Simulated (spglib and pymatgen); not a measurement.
## Ba2TaBiO6: a form to analyse

Space group C2/m (No. 12); a = 10.5738 Å, b = 6.1067 Å, c = 6.1669 Å, α = 90.00°, β = 125.28°, γ = 90.00°

```tsv
atom	site	symmetry	x	y	z
Ba	4i	m	0.2491	0.0000	0.2449
Ta	2b	2/m	0.0000	0.5000	0.0000
Bi	2c	2/m	0.5000	0.5000	0.5000
O	8j	1	0.4671	0.2323	0.1947
O	4i	m	0.2709	0.0000	0.7106
```

List the strongest reflections for neutron radiation (λ = 1.5401 Å).

Simulated powder pattern, neutron, λ = 1.5401 Å (kinematic, ideal powder, no thermal factors, coherent scattering alone; the 30 strongest lines at most, above 1 %, up to 2θ = 90°):

```
2θ (°)  d (Å)  I/Imax (%)             hkl
------  -----  ----------  --------------
20.44   4.339          33        (-1 1 1)
20.56   4.316          14           (200)
29.08   3.068          15           (111)
29.22   3.053          15        (-3 1 1)
34.45   2.601         9.4        (-4 0 1)
35.63   2.517          11           (002)
35.87   2.501          12        (-4 0 2)
35.99   2.493          30           (220)
41.58   2.170         100        (-2 2 2)
41.81   2.158          42           (400)
46.88   1.936         9.3           (311)
46.91   1.935          12        (-4 2 2)
51.54   1.771          12        (-5 1 3)
51.82   1.762        10.0  (420)+(-6 0 2)
55.08   1.666          10  (401)+(-3 3 2)
59.93   1.542          18        (-4 0 4)
60.27   1.534          38           (222)
60.58   1.527          29           (040)
60.60   1.526          40        (-6 2 2)
63.15   1.471        10.0           (023)
63.76   1.458          11        (-6 2 1)
76.03   1.250          12        (-8 0 4)
76.32   1.246          31           (440)
82.65   1.166         9.4        (-3 1 5)
82.87   1.164         8.9           (024)
83.00   1.162          12        (-7 1 5)
83.74   1.154          11        (-9 1 3)
83.81   1.153         8.8        (-7 3 1)
85.48   1.135         9.8        (-4 2 5)
86.34   1.126          11           (621)
```

Coordinates from mp-545544 of the Materials Project (computed, not measured). (spglib and pymatgen; tolerance 0.01 Å.)
